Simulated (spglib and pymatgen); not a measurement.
**RbCoF3: a form to analyse**

The cell below is in an arbitrary setting: basis, origin, orientation and order of atoms are not standard.

```
RbCoF3
1.0
    6.01301     0.00000     0.00000
   -6.01301     0.00000    14.72267
    3.00650    -5.20742    14.72267
Co F Rb
6 18 6
Direct
  0.98415   0.87553   0.05310
  0.83045   0.05516   0.71977
  0.33045   0.55516   0.71977
  0.48415   0.04219   0.38644
  0.67675   0.23479   0.38644
  0.17675   0.06813   0.05310
  0.91398   0.30418   0.05075
  0.91045   0.96967   0.88526
  0.90692   0.80065   0.55428
  0.41045   0.80065   0.55428
  0.25045   0.30967   0.88526
  0.74692   0.80614   0.38879
  0.40692   0.46614   0.38879
  0.25398   0.64418   0.05075
  0.75398   0.30967   0.88526
  0.75045   0.14065   0.55428
  0.24692   0.14065   0.55428
  0.52609   0.26892   0.75601
  0.58045   0.28704   0.23789
  0.63481   0.82328   0.20165
  0.02609   0.28704   0.23789
  0.41398   0.96967   0.88526
  0.08045   0.82328   0.20165
  0.13481   0.84140   0.68353
  0.08045   0.30516   0.71977
  0.73519   0.62657   0.05310
  0.23519   0.79323   0.38644
  0.92571   0.48375   0.38644
  0.42571   0.31709   0.05310
  0.58045   0.80516   0.71977
```

Find the space group, the conventional cell and the occupied Wyckoff positions.

Hexagonal, point group 6/mmm, Pearson symbol hP30; the primitive cell holds 30 atoms. Sites, in one of the equivalent choices of origin:

Space group P6₃/mmc (No. 194); a = 6.0130 Å, b = 6.0130 Å, c = 14.7227 Å, α = 90.00°, β = 90.00°, γ = 120.00°

```csv
atom,site,symmetry,x,y,z
Rb,2b,-6m2,0.0000,0.0000,0.2500
Rb,4f,3m.,0.3333,0.6667,0.0953
Co,4f,3m.,0.6667,0.3333,0.1537
Co,2a,-3m.,0.0000,0.0000,0.0000
F,6h,mm2,0.5181,0.0362,0.2500
F,12k,.m.,0.3310,0.1655,0.0800
```

The structure is the DFT-relaxed one (GGA, GGA+U or r2SCAN) of Materials Project entry mp-541814. Analysis: spglib and pymatgen, 0.01 Å.
